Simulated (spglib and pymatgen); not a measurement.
NdBi$_{2}$BrO$_{4}$ structure problem

NdBi2BrO4: tetragonal, a = 3.9792 Å, b = 3.9792 Å, c = 9.3990 Å, α = 90.00°, β = 90.00°, γ = 90.00°.

Question: Give the spacings of the planes (3 -1 -1) and (1 -1 3) and the angle between them.

Answer: d(3 -1 -1) = 1.247 Å, d(1 -1 3) = 2.093 Å, angle between normals 55.2°; both lie in the zone [-2 -5 -1].

Question: Give the spacings of the planes (211) and (223) and the angle between them.

Answer: d(211) = 1.749 Å, d(223) = 1.283 Å, angle between normals 22.1°; both lie in the zone [1 -4 2].

Question: Give the spacings of the planes (001) and (1 -2 2) and the angle between them.

Answer: d(001) = 9.399 Å, d(1 -2 2) = 1.664 Å, angle between normals 69.3°; both lie in the zone [210].

The structure is the DFT-relaxed one (GGA, GGA+U or r2SCAN) of Materials Project entry mp-553242. Worked out with spglib and pymatgen to 0.01 Å.
